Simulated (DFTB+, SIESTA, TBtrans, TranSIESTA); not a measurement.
# 1,8-octanediamine between two Ag chains (relaxed at zero bias, lead layers held): electron transport, part 2 of 4

Aim: how much does the transmission of 1,8-octanediamine between two Ag chains (relaxed at zero bias, lead layers held) hang on the level of theory, and what does each level cost? The current runs along the third cell vector; the first and last atoms are layers of the leads.

SIESTA 5.4.2, TranSIESTA 5.4.2, TBtrans 5.4.2, DFTB+ 25.1 and DFTB+ 25.1, with a numpy script; PBE, numerical atomic orbitals (DZP), PseudoDojo norm-conserving files converted to PSML; other levels are named step by step (the session's first sound run).

So far. Step 2 (Relaxing the channel): The path lists 10 of the run's 37 geometries, picked evenly, with step numbers rebuilt afterwards that can be off by one. From the first geometry to the last the energy changes by -0.708 eV. Step 3 (Bulk run of the lead): SIESTA lists orbital radii in bohr. The longest on the lead's atoms, 6.90 bohr, is 3.65 Å, so two such orbitals overlap up to 7.30 Å; the nearest atoms of layers two apart are 10.64 Å apart.

## (4) The junction at zero bias, case PBE, DZP

This step: PBE, numerical atomic orbitals (DZP), PseudoDojo norm-conserving files converted to PSML; open system by non-equilibrium Green functions (TranSIESTA 5.4.2).

System of this step: 1,8-octanediamine between two Ag chains as built, then relaxed. The cell holds 40 atoms: 10 Ag, 20 H, 2 N and 8 C. Cell: a = 11.463 Å, b = 11.279 Å, c = 37.441 Å, α = 90.0°, β = 90.0°, γ = 90.0°. Regions: left electrode layer, 3 atoms (3 Ag); scattering region, 34 atoms (4 Ag, 20 H, 2 N and 8 C); right electrode layer, 3 atoms (3 Ag). Vacuum lies along a and b. The structure's axis is c.

The scattering region is made self-consistent with the leads attached; the density comes from a contour in the complex plane, and the charge is free to flow in or out.

DEV.fdf

```
SystemLabel DEV
NumberOfAtoms 40
NumberOfSpecies 4
%block ChemicalSpeciesLabel
  1 47 Ag
  2 1 H
  3 7 N
  4 6 C
%endblock ChemicalSpeciesLabel
LatticeConstant 1.0 Ang
%block LatticeVectors
  11.463410 0.000000 0.000000
  0.000000 11.279430 0.000000
  0.000000 0.000000 37.441255
%endblock LatticeVectors
AtomicCoordinatesFormat Ang
%block AtomicCoordinatesAndAtomicSpecies
  5.731705 5.639715 1.330000 1
  5.731705 5.639715 3.990000 1
  5.731705 5.639715 6.650000 1
  5.714661 5.651452 9.228680 1
  5.810619 5.602553 11.761525 1
  3.574875 5.733299 13.031034 2
  4.306624 7.198469 13.233205 2
  4.383083 6.197522 13.484447 3
  3.609002 3.977346 14.793069 2
  4.327975 6.019500 14.955326 4
  5.378833 4.112217 15.002830 2
  3.389016 6.466108 15.381352 2
  4.402954 4.537240 15.351332 4
  5.184823 6.586219 15.393219 2
  4.207041 4.301179 16.866459 4
  4.143965 3.199084 17.050024 2
  3.210083 4.712556 17.173605 2
  6.308102 4.530517 17.415937 2
  5.339222 6.014309 17.641366 2
  5.309811 4.901521 17.765725 4
  5.136222 4.573500 19.264441 4
  5.107349 3.461282 19.399215 2
  4.139037 4.945868 19.614299 2
  7.240971 4.791270 19.813137 2
  6.277083 6.278066 20.028178 2
  6.243459 5.165861 20.161545 4
  6.077013 4.839265 21.660419 4
  6.053297 3.726891 21.800563 2
  5.096235 5.219675 22.043598 2
  8.198296 5.085486 22.112772 2
  7.199200 6.541114 22.459626 2
  7.207714 5.424934 22.518868 4
  7.060114 5.050971 23.946862 3
  7.030893 4.021048 24.051774 2
  7.881260 5.365001 24.494643 2
  5.663182 5.681074 25.682610 1
  5.758785 5.605688 28.213707 1
  5.731705 5.639715 30.791255 1
  5.731705 5.639715 33.451255 1
  5.731705 5.639715 36.111255 1
%endblock AtomicCoordinatesAndAtomicSpecies
XC.Functional GGA
XC.Authors PBE
PAO.BasisSize DZP
PAO.EnergyShift 0.01 Ry
PAO.SplitNorm 0.15
Mesh.Cutoff 300 Ry
ElectronicTemperature 300 K
Spin non-polarized
MaxSCFIterations 200
SCF.MustConverge true
SCF.DM.Tolerance 0.002
SCF.H.Tolerance 0.03 eV
TS.SCF.DM.Tolerance 0.0001
TS.SCF.H.Tolerance 2.205e-04 Ry
SCF.Mixer.Method Pulay
SCF.Mixer.Weight 0.1
SCF.Mixer.History 10
WriteMullikenPop 1
%block kgrid.MonkhorstPack
  1 0 0 0.0
  0 1 0 0.0
  0 0 5 0.0
%endblock kgrid.MonkhorstPack
%block TS.Elecs
  Left
  Right
%endblock TS.Elecs
%block TS.Elec.Left
  HS ELEC.TSHS
  DM-init bulk
  chemical-potential Left
  semi-inf-direction -A3
  electrode-position 1
  bulk true
  Eta 0.0001 eV
  Out-of-core true
  tbt.Out-of-core false
%endblock TS.Elec.Left
%block TS.Elec.Right
  HS ELEC.TSHS
  DM-init bulk
  chemical-potential Right
  semi-inf-direction +A3
  electrode-position end -1
  bulk true
  Eta 0.0001 eV
  Out-of-core true
  tbt.Out-of-core false
%endblock TS.Elec.Right
%block TS.ChemPots
  Left
  Right
%endblock TS.ChemPots
%block TS.ChemPot.Left
  mu V/2
  contour.eq
    begin
      C-Left
      T-Left
    end
%endblock TS.ChemPot.Left
%block TS.Contour.C-Left
  part circle
  from -110.0 eV + V/2 to -10 kT + V/2
  points 40
  method g-legendre
%endblock TS.Contour.C-Left
%block TS.Contour.T-Left
  part tail
  from prev to inf
  points 10
  method g-fermi
%endblock TS.Contour.T-Left
%block TS.ChemPot.Right
  mu -V/2
  contour.eq
    begin
      C-Right
      T-Right
    end
%endblock TS.ChemPot.Right
%block TS.Contour.C-Right
  part circle
  from -110.0 eV - V/2 to -10 kT - V/2
  points 40
  method g-legendre
%endblock TS.Contour.C-Right
%block TS.Contour.T-Right
  part tail
  from prev to inf
  points 10
  method g-fermi
%endblock TS.Contour.T-Right
TS.Elecs.Neglect.Principal true
TS.Contours.Eq.Pole 2.5 eV
%block TS.Contours.nEq
  neq
%endblock TS.Contours.nEq
%block TS.Contour.nEq.neq
  part line
  from -|V|/2 - 5 kT to |V|/2 + 5 kT
  delta 0.02 eV
  method mid-rule
%endblock TS.Contour.nEq.neq
SaveElectrostaticPotential true
DM.UseSaveDM true
SolutionMethod transiesta
TS.Voltage 0 eV
TS.SCF.dQ.Converge false
TS.Contours.nEq.Eta 0.005 eV
```

The run is started by

```
$ OMP_NUM_THREADS=1 mpirun -n 2 siesta DEV.fdf > dzp.scf0.out
```

The log of the run:

```text
[set-up: chosen lines alone; mixer, timer, moment and ruler lines and repeats of a warning are left out throughout]
                           *  WELCOME TO SIESTA  *
reinit: Reading from file DEV.fdf
reinit: System Label: DEV
Semicore shell(s) with  8 electrons included in the valence for Ag
# WARNING: This information might be incomplete!
siesta: System type = chain
initatomlists: Number of atoms, orbitals, and projectors:     40   420   360
redata: Spin configuration                          = none
redata: Mesh Cutoff                                 =   300.0000 Ry
redata: Max. number of SCF Iter                     =      200
Total number of electrons:   252.000000
siesta: k-grid: Number of k-points = 3
ts: Voltage                                         =    0.0000 Volts
ts: Electronic temperature                          =  300.000000 K
ts: Solution method                                 =    BTD
ts:           >> Electrodes <<
ts: >> Left
ts:   Semi-infinite direction for electrode         = negative wrt. E3
ts:   Chemical shift                                =    0.000000 eV
ts:   Electronic temperature                        =  300.000000 K
ts:   Bulk H, S in electrode region                 =    T
ts: >> Right
ts:   Semi-infinite direction for electrode         = positive wrt. E3
ts:   Chemical shift                                =    0.000000 eV
ts:   Electronic temperature                        =  300.000000 K
ts:   Bulk H, S in electrode region                 =    T
ts:            >> Residual contour <<
ts:    Number of poles                              =   16
ts:          >> Equilibrium contour <<
 Left principal cell is perfect!
 Right principal cell is perfect!
Attempting to read DM, EDM from TSDE file... Failed...
Attempting to read DM from file... Failed...
transiesta: Initialization run using siesta
InitMesh: MESH = 120 x 120 x 400 = 5760000
InitMesh: Mesh cutoff (required, used) =   300.000   302.856 Ry
[...]
iscf     Eharris(eV)        E_KS(eV)     FreeEng(eV)     dDmax    Ef(eV) dHmax(eV)
   scf:    1   -44227.930098   -44293.618954   -44293.717248  1.904191 -2.089743 19.488632
   scf:    2   -44354.180614   -44327.630337   -44327.631014  0.890365 -3.056411 11.148587
   scf:    3   -44348.396859   -44339.708292   -44339.708343  0.418660 -3.674072  4.094147
   scf:    4   -44342.473773   -44341.188444   -44341.188496  0.080471 -3.793522  2.604126
   scf:    5   -44342.837003   -44342.229703   -44342.229764  0.110062 -3.982982  0.562550
   scf:    6   -44342.427120   -44342.342417   -44342.342494  0.053035 -4.053838  0.123269
   scf:    7   -44342.358051   -44342.350631   -44342.350710  0.009618 -4.052342  0.120139
   scf:    8   -44342.363512   -44342.357751   -44342.357832  0.019122 -4.054272  0.114612
   scf:    9   -44342.361215   -44342.359772   -44342.359854  0.005606 -4.066376  0.037546
   scf:   10   -44342.360346   -44342.360106   -44342.360187  0.002185 -4.070842  0.023746
   scf:   11   -44342.360213   -44342.360166   -44342.360248  0.000692 -4.071380  0.019154
SCF Convergence by DM+H criterion
max |DM_out - DM_in|         :     0.0006916383
max |H_out - H_in|      (eV) :     0.0191537885
SCF cycle converged after 11 iterations
[...]
*  WELCOME TO TRANSIESTA  *
[...]
transiesta: Initializing bulk DM in electrodes.
[...]
transiesta: Charge distribution, target =    252.00000
Total charge                  [Q]  :    251.84381
Device                        [D]  :    137.55779
Left                          [E1] :    56.64804
Left                 / device [C1] :     0.31864
Right                         [E2] :    56.64804
Right                / device [C2] :     0.31933
Other                         [O]  :      0.35196
Excess charge                [dQ]  : -1.56188E-01
ts-q:         D        E1        C1        E2        C2         dQ
ts-q:   137.801    56.648     0.336    56.648     0.336  0.122E+00
[...]
iscf     Eharris(eV)        E_KS(eV)     FreeEng(eV)     dDmax    Ef(eV) dHmax(eV)
ts-scf:    1   -52743.110100   -52739.686170   -52739.686170  0.109093 -4.071380  1.215693
ts-q:   137.718    56.648     0.325    56.648     0.325  0.169E-01
ts-scf:    2   -52737.944106   -52738.852829   -52738.852829  0.025606 -4.071380  0.672158
ts-q:   137.607    56.648     0.309    56.648     0.309 -0.126E+00
ts-scf:    3   -52736.138607   -52737.553708   -52737.553708  0.033893 -4.071380  0.246454
ts-q:   137.568    56.648     0.305    56.648     0.305 -0.173E+00
ts-scf:    4   -52736.453481   -52737.020919   -52737.020919  0.022893 -4.071380  0.183725
ts-q:   137.585    56.648     0.310    56.648     0.310 -0.147E+00
ts-scf:    5   -52737.691870   -52737.348445   -52737.348445  0.006988 -4.071380  0.069953
ts-q:   137.578    56.648     0.312    56.648     0.312 -0.151E+00
ts-scf:    6   -52737.447422   -52737.399421   -52737.399421  0.002846 -4.071380  0.033985
ts-q:   137.591    56.648     0.313    56.648     0.313 -0.135E+00
ts-scf:    7   -52737.675896   -52737.532750   -52737.532750  0.005654 -4.071380  0.047111
ts-q:   137.584    56.648     0.312    56.648     0.312 -0.144E+00
ts-scf:    8   -52737.346344   -52737.442546   -52737.442546  0.002322 -4.071380  0.011878
ts-q:   137.584    56.648     0.312    56.648     0.312 -0.144E+00
ts-scf:    9   -52737.475479   -52737.458811   -52737.458811  0.000794 -4.071380  0.006778
ts-q:   137.583    56.648     0.312    56.648     0.312 -0.146E+00
ts-scf:   10   -52737.415121   -52737.437582   -52737.437582  0.000384 -4.071380  0.002899
ts-q:   137.583    56.648     0.312    56.648     0.312 -0.145E+00
ts-scf:   11   -52737.442431   -52737.439887   -52737.439887  0.000102 -4.071380  0.001065
ts-q:   137.583    56.648     0.312    56.648     0.312 -0.145E+00
ts-scf:   12   -52737.444859   -52737.442326   -52737.442326  0.000118 -4.071380  0.000281
ts-q:   137.583    56.648     0.312    56.648     0.312 -0.145E+00
ts-scf:   13   -52737.442050   -52737.442182   -52737.442182  0.000014 -4.071380  0.000081
SCF Convergence by DM+H criterion
max |DM_out - DM_in|         :     0.0000142334
max |H_out - H_in|      (eV) :     0.0000813656
     Q(TS) - Q(dev)          :    -0.1450280474
SCF cycle converged after 13 iterations
[...]
siesta: E_KS(eV) =           -44343.1913
[...]
Max    1.488349    constrained
[...]
Max    1.488349    constrained
[...]
transiesta: Charge distribution, target =    252.00000
Total charge                  [Q]  :    251.85497
Device                        [D]  :    137.58319
Left                          [E1] :    56.64804
Left                 / device [C1] :     0.31186
Right                         [E2] :    56.64804
Right                / device [C2] :     0.31188
Other                         [O]  :      0.35196
Excess charge                [dQ]  : -1.45028E-01
[...]
siesta: Final energy (eV):
siesta:  Band Struct. =   -6906.544113
siesta:       Kinetic =   16103.084870
siesta:       Hartree =   40678.696840
siesta:         Edftu =       0.000000
siesta:       Eso     =       0.000000
siesta:    Ext. field =       0.000000
siesta:         Exch. =   -6727.565876
siesta:         Corr. =    -402.205637
siesta:     Bulk bias =       0.000000
siesta:   Exch.-corr. =   -7129.771514
siesta:  Ion-electron =  -98148.122031
siesta:       Ion-ion =    4152.920535
siesta:       Ekinion =       0.000000
siesta: D3 dispersion =       0.000000
siesta:         Total =  -44343.191300
ts:         E-dN  =       0.000000
ts:     Band Stru =   -3279.911059
ts:       Kinetic =    7383.222587
ts:      Ion-elec =  -97822.510630
ts:         Total =  -52737.442182
siesta:         Fermi =      -4.071380
[...]
WARNING: BASIS_ENTHALPY and BASIS_HARRIS_ENTHALPY files are deprecated. They will be removed in future releases.
[...]
dhscf: Vacuum level (max, mean) =    0.037310   -0.610817 eV
[...]
Job completed
Job completed
```

The job ended after 52 s (2 MPI ranks of Intel Xeon 6975P-C (Granite Rapids), shared host; peak memory 1.2 GiB).

Numbers from this step:

* orbitals: 420
* excess charge of the open region: -0.145 e

The open region is not held to a fixed charge; it ends 0.14 electron under neutrality, which is much: levels can be shifted.

## (5) Transmission at zero bias, case PBE, DZP

This step: PBE, numerical atomic orbitals (DZP), PseudoDojo norm-conserving files converted to PSML; open system by non-equilibrium Green functions (TBtrans 5.4.2).

With the Hamiltonian fixed, the transmission follows on an energy grid along the real axis; no further self-consistency is needed.

TBT.fdf

```
TS.Voltage 0 eV
%block TBT.k
  1 0 0 0.0
  0 1 0 0.0
  0 0 1 0.0
%endblock TBT.k
%block TBT.Contour.line
  from -2.0125 eV to 2.0125 eV
  delta 0.025 eV
  method mid-rule
%endblock TBT.Contour.line
TBT.T.Bulk true
TBT.DOS.Gf true
TBT.T.Eig 3
TBT.Elecs.Eta 0.0001 eV
TBT.DOS.A true
TBT.Current.Orb true
%include DEV.fdf
```

The run is started by

```
$ OMP_NUM_THREADS=1 mpirun -n 2 tbtrans TBT.fdf > dzp.tbt0.out
```

The log of the run:

```text
[set-up: chosen lines alone; mixer, timer, moment and ruler lines and repeats of a warning are left out throughout]
                           *  WELCOME TO TBtrans  *
reinit: Reading from file TBT.fdf
reinit: System Label: DEV
tbt: Number of transport k-points = 1
tbt: Electronic temperature (reference)             =  300.0000 K
tbt: No applied bias
tbt:           >> Electrodes <<
tbt: >> Left
tbt:   Chemical shift                               =    0.000000 eV
tbt:   Electronic temperature                       =  300.000000 K
tbt:   Electrode self-energy imaginary Eta          =  0.1000E-03 eV
tbt: >> Right
tbt:   Chemical shift                               =    0.000000 eV
tbt:   Electronic temperature                       =  300.000000 K
tbt:   Electrode self-energy imaginary Eta          =  0.1000E-03 eV
ts:              >> TBtrans contour <<
 Left principal cell is perfect!
 Right principal cell is perfect!
Region (34): [A]-device
  [ 4 -- 37 ]
  [ 1 -- 3 ]
  [ 4 -- 5 ]
  [ 38 -- 40 ]
  [ 36 -- 37 ]
Region (5): [TRI] device region
tbt: [memory] sum of electrode and sparse: 2.684 MB
tbt: Estimated file size of DEV.TBT.nc: 28.625 MB
[...]
Currents (ensure entire Fermi function window):
Left -> Right, V [V] / I [A]:  0.00000     V /  0.00000     A
Left -> Right, V [V] / P [W]:  0.00000     V /  0.00000     W
```

It took 2.7 s on 2 MPI ranks; peak memory 0.24 GiB.

This step gave:

| Item | Value |
| --- | --- |
| transmission at the Fermi level | 5.71e-7 |
| open channels of the lead | 0.9997 |
| conductance | 5.72e-7 G₀ |
| thermopower | 0.05396 μV/K |

One spin; set to 0 where a lead has no channel. Transmission against energy, zero at the Fermi level:

energy (eV), transmission and a bar:
```
   -2.000    0.00000 ##
   -1.950    0.00000 #####
   -1.800    0.00000 ###
   -1.625    0.00000 ########
   -1.600    0.00000 #
   -1.475    0.00000 ##############################
   -1.400    0.00000 
   -1.200    0.00000 
   -1.000    0.00000 #######
   -0.800    0.00000 ########
   -0.600    0.00000 ########
   -0.400    0.00000 #######
   -0.200    0.00000 #######
    0.000    0.00000 #######
    0.200    0.00000 #######
    0.400    0.00000 #######
    0.600    0.00000 ########
    0.800    0.00000 ########
    1.000    0.00000 #########
    1.200    0.00000 ##########
    1.400    0.00000 ###########
    1.600    0.00000 ###########
    1.800    0.00000 ############
    2.000    0.00000 ############
```

Mulliken DOS an atom, one spin over height of the atomic layer and energy from the Fermi level.

log10 of the mean of each cell in states/eV; the least values stand at a floor. Values, 12 rows by 16 columns:
```
-0.9 -0.9 -2.4 -1.9 -2.6 -2.6 -2.6 -2.6 -2.6 -2.6 -2.6 -2.6 -2.1 -2.4 -0.9 -0.9
-0.9 -0.9 -2.5 -1.9 -2.6 -2.6 -2.6 -2.6 -2.6 -2.6 -2.6 -2.6 -2.1 -2.5 -0.9 -0.9
-1.0 -0.9 -2.5 -1.9 -2.6 -2.6 -2.6 -2.6 -2.6 -2.6 -2.6 -2.6 -2.1 -2.5 -0.9 -1.0
-1.0 -0.9 -2.5 -1.8 -2.6 -2.6 -2.6 -2.6 -2.6 -2.6 -2.6 -2.6 -2.1 -2.5 -0.9 -1.0
-1.1 -0.8 -2.6 -1.8 -2.6 -2.6 -2.6 -2.6 -2.6 -2.6 -2.6 -2.6 -2.0 -2.5 -0.8 -1.1
-1.1 -0.8 -2.6 -1.7 -2.6 -2.6 -2.6 -2.6 -2.6 -2.6 -2.6 -2.6 -2.0 -2.5 -0.8 -1.1
-0.9 -0.7 -2.6 -1.7 -2.6 -2.6 -2.6 -2.6 -2.6 -2.6 -2.6 -2.6 -1.9 -2.5 -0.7 -0.9
-0.4 -0.6 -2.5 -1.6 -2.6 -2.6 -2.6 -2.6 -2.6 -2.6 -2.6 -2.6 -1.8 -2.5 -0.6 -0.4
 0.0 -0.5 -2.5 -1.4 -2.6 -2.6 -2.6 -2.6 -2.6 -2.6 -2.6 -2.5 -1.7 -2.4 -0.5  0.0
-0.5 -1.1 -2.6 -2.0 -2.6 -2.6 -2.6 -2.6 -2.6 -2.6 -2.6 -2.6 -2.2 -2.5 -1.1 -0.5
 0.3 -0.3 -2.5 -2.0 -2.6 -2.6 -2.6 -2.6 -2.6 -2.6 -2.6 -2.6 -2.2 -2.5 -0.3  0.3
 0.6 -0.2 -2.6 -1.8 -2.6 -2.6 -2.6 -2.6 -2.6 -2.6 -2.5 -2.3 -1.6 -1.9  0.5  2.5
```
Columns: height of the atomic layer (Å) from 9.23 to 28.2 (not evenly spaced); rows upwards: energy from the Fermi level (eV) from -2 to 2.

One spin. Open channels of the lead against energy, zero at the Fermi level:

energy (eV), open channels of the lead and a bar:
```
   -2.000       3.00 ##############################
   -1.800       3.00 ##############################
   -1.600       1.00 ##########
   -1.400       0.00 
   -1.200       0.00 
   -1.000       1.00 ##########
   -0.800       1.00 ##########
   -0.600       1.00 ##########
   -0.400       1.00 ##########
   -0.200       1.00 ##########
    0.000       1.00 ##########
    0.200       1.00 ##########
    0.400       1.00 ##########
    0.600       1.00 ##########
    0.800       1.00 ##########
    1.000       1.00 ##########
    1.200       1.00 ##########
    1.400       1.00 ##########
    1.600       1.00 ##########
    1.800       1.00 ##########
    2.000       1.00 ##########
```

The eigenchannel transmission by energy, zero at the Fermi level:

| energy (eV) | channel 1 | channel 2 | channel 3 |
| --- | --- | --- | --- |
| -2.000 | 1.7e-7 | 2.8e-8 | 1.8e-11 |
| -1.800 | 2.0e-7 | 2.4e-8 | 2.3e-11 |
| -1.600 | 8.5e-8 | 9.9e-12 | 8.8e-16 |
| -1.400 | 6.8e-14 | 5.3e-17 | 8.7e-19 |
| -1.200 | 1.3e-15 | 2.4e-18 | 2.4e-18 |
| -1.000 | 5.9e-7 | 1.7e-18 | 1.3e-18 |
| -0.800 | 6.8e-7 | 1.7e-18 | 1.3e-18 |
| -0.600 | 6.3e-7 | 2.2e-18 | 1.5e-18 |
| -0.400 | 6.0e-7 | 1.5e-18 | 1.1e-18 |
| -0.200 | 5.8e-7 | 2.0e-18 | 8.7e-19 |
| 0.000 | 5.7e-7 | 8.7e-19 | 8.7e-19 |
| 0.200 | 5.8e-7 | 1.3e-18 | 1.3e-18 |
| 0.400 | 6.0e-7 | 1.3e-18 | 6.5e-19 |
| 0.600 | 6.3e-7 | 2.0e-18 | 6.5e-19 |
| 0.800 | 6.8e-7 | 1.1e-18 | 1.1e-18 |
| 1.000 | 7.4e-7 | 1.3e-18 | 8.7e-19 |
| 1.200 | 8.0e-7 | 1.3e-18 | 1.3e-18 |
| 1.400 | 8.7e-7 | 1.1e-18 | 8.7e-19 |
| 1.600 | 9.3e-7 | 1.3e-18 | 8.7e-19 |
| 1.800 | 9.6e-7 | 6.5e-19 | 6.5e-19 |
| 2.000 | 9.4e-7 | 1.5e-18 | 1.3e-18 |

The conductance is 5.7e-7 G0. At the Fermi level one eigenchannel carries it, with T = 5.7e-7. By hand: With G0 = 2e²/h = 77.48 µS, G = 5.7e-7 × 77.48 µS = 4.4e-5 µS, a resistance of 22.6 GΩ.

## (6) Self-consistent junction, 0 V, case basis SZP

This step: PBE, numerical atomic orbitals (SZP), PseudoDojo norm-conserving files converted to PSML; open system by non-equilibrium Green functions (TranSIESTA 5.4.2).

Changed here: basis SZP. A smaller basis is cheaper as a rule and a larger one more complete; the conductance shows what that is worth. The electrode was run again at this level first.

DEV.fdf, as its differences from that of step 4:

```diff
@@ -60,3 +60,3 @@
 XC.Authors PBE
-PAO.BasisSize DZP
+PAO.BasisSize SZP
 PAO.EnergyShift 0.01 Ry
```

The run is started by

```
$ OMP_NUM_THREADS=1 mpirun -n 2 siesta DEV.fdf > szp.scf0.out
```

The log of the run:

```text
[...]
initatomlists: Number of atoms, orbitals, and projectors:     40   300   360
siesta: k-grid: Number of k-points = 3
ts: Voltage                                         =    0.0000 Volts
Attempting to read DM, EDM from TSDE file... Failed...
Attempting to read DM from file... Failed...
InitMesh: MESH = 120 x 120 x 400 = 5760000
[...]
iscf     Eharris(eV)        E_KS(eV)     FreeEng(eV)     dDmax    Ef(eV) dHmax(eV)
[...]
ts-scf:    9   -52774.784024   -52774.781373   -52774.781373  0.000493 -3.424371  0.005450
[...]
ts-q:   137.478    56.582     0.389    56.582     0.389 -0.162E+00
ts-scf:   12   -52774.780112   -52774.780554   -52774.780554  0.000063 -3.424371  0.000157
[...]
SCF Convergence by DM+H criterion
max |DM_out - DM_in|         :     0.0000634418
max |H_out - H_in|      (eV) :     0.0001565650
     Q(TS) - Q(dev)          :    -0.1616498572
SCF cycle converged after 12 iterations
Total charge                  [Q]  :    251.83835
Excess charge                [dQ]  : -1.61650E-01
siesta:         Total =  -44323.344498
siesta:         Fermi =      -3.424371
dhscf: Vacuum level (max, mean) =    0.013970   -0.543628 eV
Job completed
```

Run time: 44 s. Hardware: 2 MPI ranks; peak memory 1.1 GiB.

Numbers from this step:

```yaml
orbitals: 300
excess_charge_of_the_open_region: -0.162 e
```

The open region is not held to a fixed charge; it ends 0.16 electron under neutrality, which is much: levels can be shifted. The largest force on an atom between the electrode layers and over 3 Å from them is 2.3 eV/Å.

(Part 2 of 4 ends here.)

[Logs are printed without paths, hosts, clocks, repeated set-up lines and the standing remarks that a program may print on its own settings, such as how far it seeks lower states.]

[Hosts, paths, dates, database ids (printed as entryN), source tags and the programs' standing remarks are cut or masked in the printed files.]

[The hand estimate by Mott's formula is printed only where it lies within 25 % of the full integral.]
